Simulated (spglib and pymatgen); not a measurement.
Space group Pbam (No. 55); a = 7.553 Å, b = 8.668 Å, c = 5.733 Å, α = 90.00°, β = 90.00°, γ = 90.00°

```tsv
atom	site	symmetry	x	y	z
Pr	4g	..m	0.1421	0.1729	0.0000
Mn	4h	..m	0.4100	0.3512	0.5000
Mn	4f	..2	0.0000	0.5000	0.2581
O	8i	1	0.4029	0.2059	0.2523
O	4h	..m	0.1529	0.4383	0.5000
O	4e	..2	0.0000	0.0000	0.2794
O	4g	..m	0.1558	0.4494	0.0000
```

**Question.** List all atoms of the conventional cell.

**Answer.** 32 atoms, in fractional coordinates:

| atom | x | y | z |
|---|---|---|---|
| Pr | 0.1421 | 0.1729 | 0.0000 |
| Pr | 0.3579 | 0.6729 | 0.0000 |
| Pr | 0.6421 | 0.3271 | 0.0000 |
| Pr | 0.8579 | 0.8271 | 0.0000 |
| Mn | 0.0900 | 0.8512 | 0.5000 |
| Mn | 0.4100 | 0.3512 | 0.5000 |
| Mn | 0.5900 | 0.6488 | 0.5000 |
| Mn | 0.9100 | 0.1488 | 0.5000 |
| Mn | 0.0000 | 0.5000 | 0.2581 |
| Mn | 0.0000 | 0.5000 | 0.7419 |
| Mn | 0.5000 | 0.0000 | 0.2581 |
| Mn | 0.5000 | 0.0000 | 0.7419 |
| O | 0.0971 | 0.7059 | 0.2523 |
| O | 0.0971 | 0.7059 | 0.7477 |
| O | 0.4029 | 0.2059 | 0.2523 |
| O | 0.4029 | 0.2059 | 0.7477 |
| O | 0.5971 | 0.7941 | 0.2523 |
| O | 0.5971 | 0.7941 | 0.7477 |
| O | 0.9029 | 0.2941 | 0.2523 |
| O | 0.9029 | 0.2941 | 0.7477 |
| O | 0.1529 | 0.4383 | 0.5000 |
| O | 0.3471 | 0.9383 | 0.5000 |
| O | 0.6529 | 0.0617 | 0.5000 |
| O | 0.8471 | 0.5617 | 0.5000 |
| O | 0.0000 | 0.0000 | 0.2794 |
| O | 0.0000 | 0.0000 | 0.7206 |
| O | 0.5000 | 0.5000 | 0.2794 |
| O | 0.5000 | 0.5000 | 0.7206 |
| O | 0.1558 | 0.4494 | 0.0000 |
| O | 0.3442 | 0.9494 | 0.0000 |
| O | 0.6558 | 0.0506 | 0.0000 |
| O | 0.8442 | 0.5506 | 0.0000 |

The structure is the DFT-relaxed one (GGA, GGA+U or r2SCAN) of Materials Project entry mp-22802. Analysis: spglib and pymatgen, 0.01 Å.
